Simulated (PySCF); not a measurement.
AlF, SMILES [F][Al] (connectivity only; charge and spin as stated), charge +1, multiplicity 2. Atoms are numbered in the order given.

```xyz
2

Al     0.0000     0.0000    -0.6580
F      0.0000     0.0000     0.9505
```
Charge +1, spin multiplicity 2.

Geometry optimised at B3LYP-D3(BJ)/def2-TZVPD. The multiplicity is an assumed one; other spin states were not compared.

Computed with CAM-B3LYP/def2-TZVPD (PySCF).

Mulliken values depend strongly on the basis, most of all with diffuse functions as here. Atomic charges (e):

```
atom  meta-Löwdin  Mulliken  Mulliken spin
----  -----------  --------  -------------
Al1          1.44      1.08           0.93
F2          -0.44     -0.08           0.07
```
